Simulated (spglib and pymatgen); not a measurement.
NaCd3 in Fm-3m

Space group Fm-3m (No. 225); a = b = c = 7.079 Å, α = β = γ = 90.00°

```csv
atom,site,symmetry,x,y,z
Na,4a,m-3m,0.0000,0.0000,0.0000
Cd,8c,-43m,0.2500,0.2500,0.2500
Cd,4b,m-3m,0.5000,0.5000,0.5000
```

The cell is strained by +3 % along [010]; perpendicular directions and fractional coordinates are kept.

### Question
What space group results, and how do the sites split?

### Answer
Tetragonal, point group 4/mmm (order 16, from 48), Pearson symbol tI8. (No energy is implied.) Sites in one of the equivalent settings:

Space group I4/mmm (No. 139); a = b = 5.0055 Å, c = 7.2912 Å, α = β = γ = 90.00°

```tsv
atom	site	symmetry	x	y	z
Na	2a	4/mmm	0.0000	0.0000	0.0000
Cd	4d	-4m2	0.0000	0.5000	0.2500
Cd	2b	4/mmm	0.0000	0.0000	0.5000
```

Structure: Materials Project mp-865077, relaxed with DFT. (spglib and pymatgen; tolerance 0.01 Å.)
